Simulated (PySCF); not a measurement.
Gas-phase reaction: SeF6 + SiF4 → SiSe + 5 F2

Energies from PySCF (xtb for GFN2), thermal terms from the rigid-rotor harmonic-oscillator model, ideal gas at 1 bar. † marks an energy on the PBE0/def2-TZVP geometry and frequencies; other levels use their own. All species are closed-shell singlets. Se: all electrons, no relativistic terms.

PBE0/def2-TZVP gives ΔH°(298 K) = 2881 kJ.

### Question
What do ωB97M-V/def2-TZVP†, GFN2-xTB, PBE0/def2-QZVP† give?

### Answer
ωB97M-V/def2-TZVP†: 2908 kJ; GFN2-xTB: 2395 kJ; PBE0/def2-QZVP†: 2912 kJ. For scale, ΔH°(298 K) is 2881 kJ at this level, 2908 kJ at ωB97M-V/def2-TZVP†, and runs from 2395 to 3067 kJ over the 19 levels computed († marks an energy on the PBE0/def2-TZVP geometry).
